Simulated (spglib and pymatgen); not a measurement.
# Sr(GaTe$_{2}$)$_{2}$: one structure

```
CELL_PARAMETERS angstrom
     -4.16993     4.16993     3.37533
      4.16993    -4.16993     3.37533
      4.16993     4.16993    -3.37533
ATOMIC_POSITIONS crystal
  Sr 0.00000 0.00000 0.00000
  Ga 0.50000 0.00000 0.50000
  Ga 0.00000 0.50000 0.50000
  Te 0.92228 0.42228 0.84456
  Te 0.42228 0.57772 0.50000
  Te 0.57772 0.07772 0.15544
  Te 0.07772 0.92228 0.50000
```

Task: Give the reciprocal lattice vectors (with 2π) and the volume of the Brillouin zone.

Result: rows in 1/Å:
```
0.0000  0.7534  0.9308
0.7534  0.0000  0.9308
0.7534  0.7534  0.0000
```

Zone volume 1.057 Å⁻³.

Task: Reduce the Γ-centred 4×4×4 Monkhorst–Pack mesh by symmetry and time reversal: how many points are left?

Result: 13 of 64.

The structure is the DFT-relaxed one (GGA, GGA+U or r2SCAN) of Materials Project entry mp-33880. (spglib and pymatgen; tolerance 0.01 Å.)
